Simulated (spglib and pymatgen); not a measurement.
```
CELL_PARAMETERS angstrom
      4.57179     2.63952     3.81112
     -4.57179     2.63952     3.81112
      0.00000    -5.27904     3.81112
ATOMIC_POSITIONS crystal
  Sm 0.00000 0.00000 0.00000
  Mo 0.22808 0.56157 0.41999
  Mo 0.77192 0.43843 0.58001
  Mo 0.41999 0.22808 0.56157
  Mo 0.58001 0.77192 0.43843
  Mo 0.56157 0.41999 0.22808
  Mo 0.43843 0.58001 0.77192
  S  0.12607 0.37237 0.74969
  S  0.87393 0.62763 0.25031
  S  0.74969 0.12607 0.37237
  S  0.25031 0.87393 0.62763
  S  0.37237 0.74969 0.12607
  S  0.62763 0.25031 0.87393
  S  0.24149 0.24149 0.24149
  S  0.75851 0.75851 0.75851
```

**Question.** Give the reciprocal lattice vectors (with 2π) and the volume of the Brillouin zone.

**Answer.** rows in 1/Å:
```
 0.6872   0.3967   0.5495
-0.6872   0.3967   0.5495
 0.0000  -0.7935   0.5495
```

Zone volume 0.8989 Å⁻³.

**Question.** Reduce the Γ-centred 6×6×6 Monkhorst–Pack mesh by symmetry and time reversal: how many points are left?

**Answer.** 40 of 216.

**Question.** Which high-symmetry points and path would a band plot use?

**Answer.** Several could match; the one computed here: the path of Hinuma et al. (seekpath, lattice type hR1): Γ–T, T–H_2, H_0–L, L–Γ, Γ–S_0, S_2–F, F–Γ.

```
point      k1       k2      k3
-----  ------  -------  ------
Γ      0.0000   0.0000  0.0000
T      0.5000   0.5000  0.5000
H_2    0.5136   0.4864  0.5000
H_0    0.5000  -0.4864  0.4864
L      0.5000   0.0000  0.0000
S_0    0.4932  -0.4932  0.0000
S_2    0.5068   0.0000  0.4932
F      0.5000   0.0000  0.5000
```

Structure: Materials Project mp-978640, relaxed with DFT. Worked out with spglib and pymatgen to 0.01 Å.
